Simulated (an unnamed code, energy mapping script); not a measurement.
# FeCl: J from the energies of magnetic orders, part 3 of 3

Wanted: the magnetic order of FeCl, its couplings and an estimate of its ordering temperature, by PBE+U with a computed U.

PBE with U on Fe d by linear response, ortho-atomic projectors; plane waves, U on orthogonalised atomic orbitals unless named otherwise, collinear spin, no spin–orbit coupling.

So far. Step 11 (Uncompensated ++− start in cell D (6 atoms)): The run ends ferrimagnetic, 13.13 meV a magnetic atom below the parallel order of its cell. Step 12 (Parallel start in cell E (6 atoms)): The run ends ferromagnetic. For each magnetic atom its energy differs from the parallel run of the first cell by 0.00 meV, an error that one common reference would have brought in.

## 13. Uncompensated ++− start in cell E (6 atoms)

Level of this step: PBE with U = 5.39 eV on Fe d, ortho-atomic projectors (unnamed code).

This order reverses 4 of the 12 neighbours at 4.01 Å, 4 of the 6 neighbours at 5.68 Å and 12 of the 24 neighbours at 6.95 Å, counted for an average magnetic atom.

File input.yaml:

```yaml
crystal:
  lattice:
    - [0.0, 2.839141712, 2.839141712]
    - [-2.839141712, 0.0, -2.839141712]
    - [-5.678283424, -5.678283424, 5.678283424]
  atoms:
    - { symbol: Fe, position: [0.333333333, 0.666666667, 0.916666667], spin: 4.0 }
    - { symbol: Fe, position: [0.666666667, 0.333333333, 0.583333333], spin: 4.0 }
    - { symbol: Fe, position: [0.0, 0.0, 0.25], spin: -4.0 }
    - { symbol: Cl, position: [0.0, 0.0, 0.0] }
    - { symbol: Cl, position: [0.333333333, 0.666666667, 0.666666667] }
    - { symbol: Cl, position: [0.666666667, 0.333333333, 0.333333333] }
magnetization:
  spin_polarized: true
kpoints:
  mp_grid: { grid: [7, 7, 3] }
hamiltonian:
  xc: pbe
  hubbard:
    sites:
      - { species: Fe, l: d, u_eff: 5.39 }
      - { site: 0, l: d, u_eff: 5.39, starting_ns: [{ spin: up, occupation_matrix: fe1_major }, { spin: down, occupation_matrix: fe1_minor }] }
      - { site: 1, l: d, u_eff: 5.39, starting_ns: [{ spin: up, occupation_matrix: fe1_major }, { spin: down, occupation_matrix: fe1_minor }] }
      - { site: 2, l: d, u_eff: 5.39, starting_ns: [{ spin: up, occupation_matrix: fe1_minor }, { spin: down, occupation_matrix: fe1_major }] }
    projectors: ortho-atomic
    occupation_matrices:
      fe1_major:
        matrix:
          - [0.987, 0.0, 0.0, 0.0, 0.0]
          - [0.0, 0.988, 0.0, 0.0, 0.0]
          - [0.0, 0.0, 0.988, 0.0, 0.0]
          - [0.0, 0.0, 0.0, 0.987, 0.0]
          - [0.0, 0.0, 0.0, 0.0, 0.988]
      fe1_minor:
        matrix:
          - [0.972, 0.0, 0.0, 0.0, 0.0]
          - [0.0, 0.027, 0.0, 0.0, 0.0]
          - [0.0, 0.0, 0.027, 0.0, 0.0]
          - [0.0, 0.0, 0.0, 0.972, 0.0]
          - [0.0, 0.0, 0.0, 0.0, 0.027]
scf:
  occupations: { method: fermi_dirac, width: 0.05 }
output:
  eigenvalues: true
```

The run is started by

```sh
dft run input.yaml --threads 4 --pin off --max-ram 8192MiB --backend cpu --events-out ev --progress --plain --runs-dir out
```

Numbers of over 12 decimals in the logs are rounded to 6 here.

Log:

```text
[...]
Crystal: 6 atoms, lattice volume = 137.313 Å³
Basis set: ecut = 420 eV, 2685 PW (Γ)
Bands: 49, of which v1, the nominal top of the filled ones, is band 35 counted from 1 (34 counted from 0)
Symmetry: 6 space group operations
[...]
k-points: 20 of 147 (time reversal used)
[...]
Starting moments: Σ|m| = 12 μB on 3 of 6 sites
[...]
k-point 0 ↑: bands = [... 31 lower, 4.7916, 5.0727, 5.0727, 5.5915, 5.5915, 6.7343, 8.7238, 9.1397, ... 10 higher]
  k-point 1 ↑: bands = [... 31 lower, 4.7231, 5.0225, 5.0225, 5.6098, 5.6098, 7.1453, 8.0795, 9.3667, ... 10 higher]
  k-point 2 ↑: bands = [... 31 lower, 4.6689, 4.8585, 4.9860, 5.5827, 5.6085, 7.3452, 9.1893, 9.6038, ... 10 higher]
  k-point 19 ↓: bands = [... 31 lower, 5.6951, 5.7824, 9.7687, 10.0746, 10.4987, 10.9085, 11.1945, 11.6515, ... 10 higher]
Occupation matrices written to <dir>
[key lines of the parts left out:]
SCF converged after 16 iterations
Magnetization: 3.0000 μB (36.0000 up, 33.0000 down)
Free energy (F): -16676.104248 eV
Fermi energy:    6.370724 eV
```

Run time: 11 s. Hardware: 4 threads of Arm Neoverse V2, shared host; peak memory 0.55 GiB; 41 s of CPU time.

The run ends ferrimagnetic, 10.26 meV a magnetic atom below the parallel order of its cell.

## 14. The fit

Each energy difference is a sum of couplings weighted by the pairs that the order reverses. A few near shells are fitted to the differences by least squares. Energies are those extrapolated to zero occupation width, not the free energies F.

The orders that converged (zero: parallel moments in the same cell):

```csv
order,atoms,energy (meV a magnetic atom),moments (μB),moments kept as typed,"opposed neighbours at 4.01, 5.68, 6.95 Å"
parallel in cell A,4,0.00,2.71,yes,"0, 0, 0"
compensated +− in cell A,4,-19.53,2.70,yes,"8, 0, 16"
parallel in cell B,4,0.00,2.71,yes,"0, 0, 0"
compensated +− in cell B,4,-15.45,2.70,yes,"6, 6, 12"
parallel in cell C,6,0.00,2.71,yes,"0, 0, 0"
uncompensated ++− in cell C,6,-16.76,2.69 to 2.70,yes,"6.67, 2.67, 8"
parallel in cell D,6,0.00,2.71,yes,"0, 0, 0"
uncompensated ++− in cell D,6,-13.13,2.70 to 2.70,yes,"5.33, 1.33, 16"
parallel in cell E,6,0.00,2.71,yes,"0, 0, 0"
uncompensated ++− in cell E,6,-10.26,2.70,yes,"4, 4, 12"
```

The Heisenberg fit (each pair counts twice, positive J is ferromagnetic):

```csv
pair,distance (Å),neighbours,J (meV)
Fe–Fe,4.01,12,-1.24
Fe–Fe,5.68,6,-0.0671
Fe–Fe,6.95,24,0.00836
```

Adding the shell at 8.03 Å gives -1.2, -0.067, 0.0085 and -0.0027 meV and a mean-field temperature of 37.9 K.

In mean field these couplings order at 37.8 K, and give a Curie–Weiss temperature of -117 K.

## 15. Finite temperature

Mean field ignores fluctuations and overstates the ordering temperature, so the model is also sampled. The heat capacity peaks where order sets in.

Classical unit spins with these couplings on 8×8×4 copies of a cell that holds the lowest order (512 spins), heat-bath sweeps, cooled from random directions, 1009 sweeps to settle and 3027 measured at each temperature, averaged over 4 runs.

```csv
T (K),order along the lowest pattern,net moment,heat capacity (k_B a spin)
4.54,0.03,0.01,1.02
7.76,0.04,0.01,1.09
12.6,0.06,0.01,1.59
14.2,0.07,0.01,2.98
15.8,0.08,0.01,1.07
19.0,0.07,0.01,0.81
23.9,0.07,0.02,0.63
27.1,0.06,0.02,0.55
30.3,0.06,0.02,0.48
33.5,0.06,0.02,0.43
38.4,0.06,0.02,0.35
41.6,0.06,0.02,0.33
```

The smoothed heat capacity peaks at 13.9 K. The order column follows one pattern alone; equivalent domains or another pattern share the rest.

## 16. Beside the first set of runs

The first set of orders, under PBE+U (4.5 eV), took 12 min of CPU time summed over its finished orders (seed run apart), these 12 min, beside 5.8 min for the response run.

```csv
quantity,this set,first set
"J at 4.01 Å, meV",-1.24,-1.40
"J at 5.68 Å, meV",-0.0671,-0.0835
"J at 6.95 Å, meV",0.00836,0.0104
"ordering temperature, mean field, K",37.8,42.6
"heat-capacity peak, Monte Carlo, K",13.9,15.8
```

The coupling that led in the first set goes from -1.40 to -1.24 meV.

## 17. Outcome

```json
{
 "lowest order tried": "compensated +− in cell A",
 "largest fitted value, Fe–Fe at 4.01 Å": "-1.24 meV",
 "ordering temperature, mean field": "37.8 K",
 "heat-capacity peak, Monte Carlo": "13.9 K"
}
```

In words: Of the orders tried, FeCl prefers the order “compensated +− in cell A” under PBE+U (5.39 eV, computed), with 8 of 12 neighbours at 4.01 Å, 0 of 6 neighbours at 5.68 Å and 16 of 24 neighbours at 6.95 Å opposed, and the heat capacity of the fitted model peaks near 14 K (Monte Carlo, classical spins). The model's best pattern is not among the orders that were run. The coupling at 4.01 Å is 0.89 times that of the first set, at 1.5 times the CPU time. The largest fitted coupling is the Fe–Fe pair at 4.01 Å, antiferromagnetic at -1.2 meV, across a ligand at about 109°. The orders also reverse pairs at 8.03 Å, which are not fitted, so the fitted values hold their part too. With 5 differences for 3 couplings the fit misses by 0.022 meV at most, a small part of the spread. In the fitted orders moments change by up to 0.59 % against the parallel run of the same cell, so their size stays put. Monte Carlo puts the peak at 0.37 of the mean-field temperature, low enough to point to frustration or weakly coupled layers or chains. In tests on simple cubic and body-centred models such peaks lay 5 to 6 % under the bulk value. On cooling, the order along the one computed pattern stays at or under 0.08: the model settles in an equivalent domain, a degenerate mixture or another order. The Curie–Weiss temperature is 8.4 times the peak temperature in size, a mark of frustration. The parallel order holds 3 μB a magnetic atom, spin 1.5; the common factor (S+1)/S would raise the classical 13.9 K to 23.2 K, a correction that often overshoots.

[Logs and program files are shortened in this print: banners, set-up blocks, solver, clock and traceback lines can be left out without a mark of their own.]

[Logs are printed without paths, hosts, clocks, repeated set-up lines and the standing remarks that a program may print on its own settings, such as how far it seeks lower states.]

[Hosts, paths, dates, database ids (printed as entryN), source tags and the programs' standing remarks are cut or masked in the printed files.]

[Where a cell is said to come from a database of computed structures, the database is the Materials Project.]
